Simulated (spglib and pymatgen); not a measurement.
Space group P6/mmm (No. 191); a = 5.437 Å, b = 5.437 Å, c = 3.150 Å, α = 90.00°, β = 90.00°, γ = 120.00°

| atom | site | symmetry | x | y | z |
|---|---|---|---|---|---|
| Y | 1a | 6/mmm | 0.0000 | 0.0000 | 0.0000 |
| B | 2c | -6m2 | 0.3333 | 0.6667 | 0.0000 |
| Ir | 3g | mmm | 0.5000 | 0.5000 | 0.5000 |

Problem. Describe the stacking of atomic layers parallel to (001) and the surface mesh of an ideal cut.

Solution. Surface mesh 5.437 Å × 5.437 Å, angle 120.0°, area 25.60 Å². The stacking repeats (up to a lateral shift) every 3.150 Å. Layers (atoms within 0.1 Å grouped), per mesh:

```csv
layer,height (Å),atoms,gap to next (Å)
1,0.00,Ir3,1.58
2,1.58,B2 Y,1.58
```

Structure: Materials Project mp-31098, relaxed with DFT. Worked out with spglib and pymatgen to 0.01 Å.
